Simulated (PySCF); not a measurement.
Gas-phase reaction: 4 SbBr3 = Sb4 + 6 Br2

Energies from PySCF, thermal terms from the rigid-rotor harmonic-oscillator model, ideal gas at 1 bar. † marks an energy on the PBE0/def2-TZVP geometry and frequencies. MP2 and CCSD(T) freeze the core. All species are closed-shell singlets. Sb: scalar-relativistic def2 core potential, no spin-orbit coupling. Br: all electrons, no relativistic terms. MP2 isn't extrapolated to the basis-set limit; its ΔH°(298 K) is 1140.5 kJ in def2-SVP and 1115.9 kJ in def2-TZVPP. CCSD(T) isn't extrapolated to the basis-set limit; its ΔH°(298 K) is 1096.9 kJ in def2-SVP and 1109.8 kJ in def2-TZVPP. The harmonic model lacks anharmonicity and excited electronic states, which grow with temperature; levels with a mode under 35 cm⁻¹ are left out. Soft modes under 120 cm⁻¹ make the harmonic entropy rough for SbBr3.

ΔH° and ΔS° at 298 K: BLYP/def2-TZVP† 1125 kJ, 330 J/K; CCSD(T)/def2-TZVPP† 1110 kJ, 330 J/K; MP2/def2-TZVPP† 1116 kJ, 330 J/K.

### Question
With the heat capacities included, give log10 K (1 bar) at 600, 1000, 1200, 1400, 2500 K from BLYP/def2-TZVP†, CCSD(T)/def2-TZVPP†, MP2/def2-TZVPP†.

### Answer
| T (K) | BLYP/def2-TZVP† | CCSD(T)/def2-TZVPP† | MP2/def2-TZVPP† |
|---|---|---|---|
| 600 | -80.9 | -79.6 | -80.2 |
| 1000 | -42.2 | -41.4 | -41.7 |
| 1200 | -32.5 | -31.9 | -32.2 |
| 1400 | -25.7 | -25.2 | -25.4 |
| 2500 | -7.9 | -7.6 | -7.7 |
